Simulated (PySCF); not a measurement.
Lowest empty level (eV) of eight compounds of closed-shell metals: PBE beside HF, computed with PySCF for isolated molecules in the bases named; differences from unrounded values. The eight are the first of their class met in an unordered collection, after screening for sound electronic states; none was chosen by its value. Each molecule has one DFT geometry for both levels.

```csv
molecule,basis,HF,PBE,difference
"Al(H)(F)2(AsH3) (AlAsF2H4), SMILES [AsH3].[F][AlH][F] (of its parts, which are bonded in the computed structure), neutral, multiplicity 1",def2-TZVP,2.46,-1.44,-3.91
"Ga(OH)3(OH2) (GaH5O4), SMILES O.[OH][Ga]([OH])[OH] (of its parts, which are bonded in the computed structure), neutral, multiplicity 1",def2-TZVP,2.65,-1.25,-3.90
"CH5AlAsFO, SMILES [F][Al]([AsH2])[O]C",def2-TZVP,2.18,-1.46,-3.63
"CH5FGaNO, SMILES C[O][Ga]([NH2])[F]",def2-TZVP,2.33,-1.73,-4.05
"AlClH4O2SSi, SMILES [OH][Al]([OH])[S][SiH2]Cl",def2-TZVP,2.44,-1.76,-4.20
"C2H5FZn, SMILES C[CH2][Zn][F]",def2-TZVP,1.98,-1.38,-3.36
"Al(H)(OH)2(AsH3) (AlAsH6O2), SMILES [AsH3].[OH][AlH][OH] (of its parts, which are bonded in the computed structure), neutral, multiplicity 1",def2-TZVP,2.92,-0.94,-3.86
"Al(H)2(Cl)(OMe2) (C2H8AlClO), SMILES O(C)C.[AlH2][Cl] (of its parts, which are bonded in the computed structure), neutral, multiplicity 1",def2-TZVP,2.94,-0.67,-3.61
```

PBE lies below HF in 8 and above it in 0 of the eight; the mean signed difference is -3.82 and the largest -4.20 eV.
